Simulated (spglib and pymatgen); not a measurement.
**LaTl3 in Pm-3m**

Space group Pm-3m (No. 221); a = 4.862 Å, b = 4.862 Å, c = 4.862 Å, α = 90.00°, β = 90.00°, γ = 90.00°

```csv
atom,site,symmetry,x,y,z
La,1a,m-3m,0.0000,0.0000,0.0000
Tl,3c,4/mm.m,0.0000,0.5000,0.5000
```

### Question
Expand the sites to the full conventional cell.

### Answer
4 atoms, in fractional coordinates:

| atom | x | y | z |
|---|---|---|---|
| La | 0.0000 | 0.0000 | 0.0000 |
| Tl | 0.0000 | 0.5000 | 0.5000 |
| Tl | 0.5000 | 0.0000 | 0.5000 |
| Tl | 0.5000 | 0.5000 | 0.0000 |

Structure: Materials Project mp-2001, relaxed with DFT. (spglib and pymatgen; tolerance 0.01 Å.)
